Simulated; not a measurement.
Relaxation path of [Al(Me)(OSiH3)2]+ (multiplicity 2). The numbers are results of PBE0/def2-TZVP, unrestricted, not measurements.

```xyz
15

Al     0.2564     0.3501     0.3161
C      1.0249     1.7060     1.5541
H      1.7395     1.2839     2.2659
H      0.2792     2.3131     2.0168
H      1.6543     2.4360     0.9383
O     -0.8839     0.8154    -0.8258
Si    -1.9766     1.2050    -1.9856
H     -3.2957     0.8986    -1.4697
H     -1.6407     0.4786    -3.1782
H     -1.8119     2.6630    -2.2056
O      0.6503    -1.2941     0.4464
Si     0.9045    -2.8862     0.5116
H     -0.2851    -3.5883     0.9052
H      1.9799    -3.0500     1.5206
H      1.4048    -3.3311    -0.8101
```
Charge +1, spin multiplicity 2.

Energy above the end point at the optimiser's evaluations (trial steps that it rejected included):

(evaluation, kcal/mol): (1, 14.04); (5, 2.85); (9, 0.14); (13, 0.03); (17, 0.02); (21, 0.01); (26, 0.01); (30, 0.01); (34, 0.00); (38, 0.00); (42, 0.00); (46, 0.00)

Distances along the way (Å):

```tsv
evaluation	Al1–C2	Al1–O11	O11–Si12
1	1.99	1.70	1.61
10	2.23	1.63	1.67
19	2.22	1.63	1.67
28	2.22	1.63	1.67
37	2.23	1.63	1.68
46	2.22	1.63	1.67
```

Outcome: the intended bonds are there, in a shape that is planar with angles of 106°, 106° and 148°; minimum (C1). No other multiplicity that converged ends lower. <S²> = 0.76.
